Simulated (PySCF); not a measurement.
Gas-phase reaction: SrCl → Sr + Cl

Computed with PySCF (xtb for GFN2) and rigid-rotor harmonic-oscillator thermochemistry at 1 bar. The comparison is the NASA 1993 polynomial table, which mixes measured and estimated data. † marks an energy on the PBE0/def2-TZVP geometry and frequencies; other levels use their own. MP2 freezes the core. Open shells (unrestricted): SrCl (multiplicity 2), Cl (multiplicity 2); the rest are closed-shell singlets. GFN2 has no spin-polarisation term. Spin-orbit splitting is ignored; it lowers the true energy and changes the entropy of Cl. B3LYP is the form with VWN-RPA correlation. Sr: scalar-relativistic def2 core potential, no spin-orbit coupling. MP2 isn't extrapolated to the basis-set limit. The table's entry may be an old estimate for SrCl (not checked at source).

| level | ΔH°(298 K), kJ |
|---|---|
| table | 409.1 |
| B3LYP/def2-TZVP† | … |
| GFN2-xTB | 371.8 |
| HF/def2-TZVP† | 348.7 |
| MP2/def2-SVP† | 383.1 |
| PBE/def2-SVP | … |
| PBE/def2-TZVP† | … |
| PBE0/def2-QZVP† | 420.6 |
| PBE0/def2-TZVP | … |

Task: What belongs in the gaps?

Result: 
- B3LYP/def2-TZVP†, ΔH°(298 K), kJ: 396.5
- PBE/def2-SVP, ΔH°(298 K), kJ: 430.4
- PBE/def2-TZVP†, ΔH°(298 K), kJ: 418.0
- PBE0/def2-TZVP, ΔH°(298 K), kJ: 415.4
